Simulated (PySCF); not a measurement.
Gas-phase reaction: 2 SiHCl3 + 2 SiH2Cl ⇌ 4 SiHCl2 + H2

Energies from PySCF, thermal terms from the rigid-rotor harmonic-oscillator model, ideal gas at 1 bar. † marks an energy on the PBE0/def2-TZVP geometry and frequencies; other levels use their own. 6-31G* has spherical d functions here. Open shells (unrestricted): SiH2Cl (multiplicity 2), SiHCl2 (multiplicity 2); the rest are closed-shell singlets. B3LYP is the form with VWN-RPA correlation. SiH2Cl, SiHCl2: computed as isolated molecules; such fragments, hydroxides, amides, oligomers or adducts are transient or little studied in the gas.

```csv
level,"ΔH°(298 K), kJ"
B3LYP/def2-TZVP†,297
BLYP/def2-TZVP†,272
HF/6-31G*,(withheld)
M06-2X/def2-TZVP†,(withheld)
PBE/def2-SVP,295
r2SCAN/def2-TZVP†,(withheld)
ωB97M-V/def2-TZVP†,342
```

### Question
Complete the blanks.

### Answer

- HF/6-31G*, ΔH°(298 K), kJ: 278
- M06-2X/def2-TZVP†, ΔH°(298 K), kJ: 310
- r2SCAN/def2-TZVP†, ΔH°(298 K), kJ: 295
